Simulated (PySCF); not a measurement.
CCl₂F₂, SMILES FC(F)(Cl)Cl. Atoms are numbered in the order given.

```xyz
5

F      0.0000    -1.0844     1.1314
C      0.0000     0.0000     0.3485
F      0.0000     1.0844     1.1314
Cl    -1.4723     0.0000    -0.6605
Cl     1.4723     0.0000    -0.6605
```

The structure is a stationary point at PBE-D3(BJ)/def2-SVP.

These are PySCF 2.14.0 with TDDFT-B3LYP/def2-SVPD values and carry that method's errors.

Vertical excitations. Gas-phase values at a fixed geometry. State labels are in the subgroup C2v.

```json
[
 {"state": "S1", "symmetry": "B1", "energy (eV)": "6.59", "λ (nm)": "188", "f": "0.021", "main pairs": "HOMO→LUMO 98 %"},
 {"state": "S2", "symmetry": "A2", "energy (eV)": "6.83", "λ (nm)": "182", "f": "0.000", "main pairs": "HOMO−1→LUMO 99 %"},
 {"state": "S3", "symmetry": "B2", "energy (eV)": "7.27", "λ (nm)": "170", "f": "0.000", "main pairs": "HOMO−2→LUMO 96 %"},
 {"state": "S4", "symmetry": "A1", "energy (eV)": "7.59", "λ (nm)": "163", "f": "0.000", "main pairs": "HOMO−3→LUMO 58 %, HOMO→LUMO+1 41 %"},
 {"state": "S5", "symmetry": "A1", "energy (eV)": "7.90", "λ (nm)": "157", "f": "0.001", "main pairs": "HOMO→LUMO+1 58 %, HOMO−3→LUMO 42 %"},
 {"state": "S6", "symmetry": "B2", "energy (eV)": "8.14", "λ (nm)": "152", "f": "0.001", "main pairs": "HOMO−1→LUMO+1 96 %"},
 {"state": "S7", "symmetry": "A2", "energy (eV)": "8.54", "λ (nm)": "145", "f": "0.000", "main pairs": "HOMO−2→LUMO+1 98 %"},
 {"state": "S8", "symmetry": "B1", "energy (eV)": "8.82", "λ (nm)": "141", "f": "0.016", "main pairs": "HOMO−3→LUMO+1 60 %, HOMO−4→LUMO 36 %"},
 {"state": "S9", "symmetry": "B1", "energy (eV)": "8.93", "λ (nm)": "139", "f": "0.019", "main pairs": "HOMO→LUMO+2 95 %"},
 {"state": "S10", "symmetry": "B1", "energy (eV)": "9.15", "λ (nm)": "135", "f": "0.210", "main pairs": "HOMO−4→LUMO 49 %, HOMO−3→LUMO+1 34 %, HOMO−1→LUMO+5 7 %"},
 {"state": "T1", "symmetry": "B1", "energy (eV)": "5.87", "λ (nm)": "211", "f": "0", "main pairs": "HOMO→LUMO 95 %"},
 {"state": "T2", "symmetry": "A2", "energy (eV)": "6.20", "λ (nm)": "200", "f": "0", "main pairs": "HOMO−1→LUMO 91 %"},
 {"state": "T3", "symmetry": "B2", "energy (eV)": "6.54", "λ (nm)": "190", "f": "0", "main pairs": "HOMO−2→LUMO 80 %, HOMO−1→LUMO+1 18 %"},
 {"state": "T4", "symmetry": "A1", "energy (eV)": "6.72", "λ (nm)": "184", "f": "0", "main pairs": "HOMO−3→LUMO 61 %, HOMO→LUMO+1 37 %"}
]
```
Triplets are in the Tamm–Dancoff approximation, which puts them higher than full response would, so one can lie above its singlet here.
